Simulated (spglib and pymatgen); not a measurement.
Total pair distribution g(r) of the ideal crystal, all pairs weighted alike, broadened by a Gaussian of σ = 0.08 Å:

```
r (Å) | g(r)
      2.1 |  0.00
      2.2 |  0.01
      2.3 | ## 0.24
      2.4 | ############### 1.75
      2.5 | ############################## 3.57
      2.6 | ####################### 2.74
      2.7 | ############## 1.70
      2.8 | ################# 2.03
      2.9 | ################ 1.93
      3.0 | ################### 2.29
      3.1 | ################ 1.85
      3.2 | ############ 1.41
      3.3 | ### 0.40
      3.4 |  0.03
      3.5 |  0.04
      3.6 | ### 0.35
      3.7 | ##### 0.63
      3.8 | ## 0.24
      3.9 |  0.02
      4.0 |  0.04
      4.1 | ### 0.38
      4.2 | ######### 1.02
      4.3 | ############# 1.51
      4.4 | ################### 2.25
      4.5 | ############ 1.48
      4.6 | ### 0.32
      4.7 | ### 0.36
      4.8 | ############## 1.61
      4.9 | ###################### 2.59
      5.0 | ############### 1.80
      5.1 | ############# 1.49
      5.2 | ############ 1.46
      5.3 | ### 0.38
      5.4 |  0.02
      5.5 |  0.04
      5.6 | #### 0.52
      5.7 | ############# 1.51
      5.8 | ########## 1.22
      5.9 | ###### 0.68
      6.0 | #### 0.52
```

Problem. Which structure gives this pair distribution?
A. Sm3(GaNi3)2, Im-3m (No. 229), a = b = c = 8.9231 Å, α = β = γ = 90.00°
B. Sm6GaCo2, Immm (No. 71), a = 9.4262 Å, b = 9.7879 Å, c = 10.0275 Å, α = β = γ = 90.00°
C. SmIn2Ni9, P4/mbm (No. 127), a = b = 8.1715 Å, c = 4.8463 Å, α = β = γ = 90.00°

Solution. A, Sm3(GaNi3)2, Im-3m (No. 229), a = b = c = 8.9231 Å, α = β = γ = 90.00°

Other candidates: SmIn2Ni9, DFT-relaxed, Materials Project mp-1191123; Sm6GaCo2, DFT-relaxed, Materials Project mp-1005689.

The structure is the DFT-relaxed one (GGA, GGA+U or r2SCAN) of Materials Project entry mp-504614. (spglib and pymatgen; tolerance 0.01 Å.)
